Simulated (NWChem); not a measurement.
Molecule: C$_{3}$H$_{8}$Be; SMILES C[CH]([BeH])C

```xyz
12

Be     1.8036     0.0787     0.0375
H      3.1189     0.1358     0.3159
C      0.1470     0.0067    -0.3239
C     -0.6326     1.2470     0.1639
C     -0.5224    -1.2959     0.1657
H      0.0939     0.0035    -1.4428
H     -1.7023     1.2068    -0.1449
H     -0.6273     1.3258     1.2727
H     -0.2162     2.1971    -0.2324
H     -0.0253    -2.2069    -0.2294
H     -1.5915    -1.3487    -0.1429
H     -0.5101    -1.3724     1.2746
```
Atoms are numbered in this order, from 1.

Program: NWChem. Coordinates come from a PBE-D3(BJ)/def2-SVP optimisation. Static field.

| level | isotropic polarisability (bohr³) | anisotropy (bohr³) |
|---|---|---|
| PBE/def2-SVPD | (withheld) | (withheld) |
| B3LYP/def2-SVPD | 56.4 | 8.4 |
| Hartree-Fock/def2-SVPD | 52.0 | 6.4 |

Q: What belongs in the gaps?

A: 
- PBE/def2-SVPD, isotropic polarisability (bohr³): 58.5
- PBE/def2-SVPD, anisotropy (bohr³): 9.4
